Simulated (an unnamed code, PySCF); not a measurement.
Gas-phase reaction (SMILES): COB(F)F [difluoro(methoxy)borane] + 4 [H][H] (H2) → B (BH3) + C (CH4) + 2 F (HF) + O (H2O); energy of full hydrogenation.

Each molecule is optimised on its own at B3LYP-D3(BJ)/def2-TZVP (unnamed code), one conformer each, not searched for the lowest. Correlated levels leave the core frozen unless marked. Spin-orbit coupling is left out. Non-relativistic. CBS marks a two-point X^-3 extrapolation of the correlation energy; Hartree-Fock from the larger set. Thermal terms are rigid-rotor harmonic-oscillator values from B3LYP-D3(BJ) frequencies (unnamed code or PySCF) at 298.15 K and 1 atm. 1 Eh = 627.5095 kcal/mol.

| species | E, CCSD(T)/CBS(cc-pVTZ,cc-pVQZ) (unnamed code) (Eh) | E, PBE/def2-TZVPD (unnamed code) (Eh) | H - E (Eh) | G - E (Eh) |
|---|---|---|---|---|
| COB(F)F | -339.56532 | -339.62101 | 0.05906 | 0.02296 |
| [H][H] (H2) | -1.17450 | -1.16589 | 0.01336 | -0.00144 |
| B (BH3) | -26.54901 | -26.55229 | 0.03008 | 0.00872 |
| C (CH4) | -40.45816 | -40.46301 | 0.04840 | 0.02728 |
| F (HF) | -100.39146 | -100.39521 | 0.01259 | -0.00713 |
| O (H2O) | -76.37426 | -76.38111 | 0.02495 | 0.00353 |

Q: Work out ΔE and ΔH, ΔG, ΔS and the equilibrium constant at 298.15 K at the first level, then ΔH at the second.

A: 
1. ΔE = [(-26.54901) + (-40.45816) + 2×(-100.39146) + (-76.37426)] - [(-339.56532) + 4×(-1.17450)] = 0.09897 Eh = 62.1 kcal/mol at CCSD(T)/CBS(cc-pVTZ,cc-pVQZ).
2. The terms H - E add up to 0.01611 Eh, so ΔH = (0.09897 + (0.01611))×627.5095 = 72.2 kcal/mol.
3. The terms G - E add up to 0.00807 Eh, so ΔG = 67.2 kcal/mol, and ΔS = (0.01611 - (0.00807))×627509.5/298.15 = 16.9 cal/(mol K).
4. log10 K = -ΔG/(RT ln 10) = -49.3, with RT ln 10 = 1.3642 kcal/mol.
5. At PBE/def2-TZVPD the same steps give ΔE = 61.3 and ΔH = 71.4 kcal/mol, a shift of -0.8 from the first level.
6. These values are not checked against measurement here, since the tables used lack a sound gas-phase enthalpy of formation for at least one species.
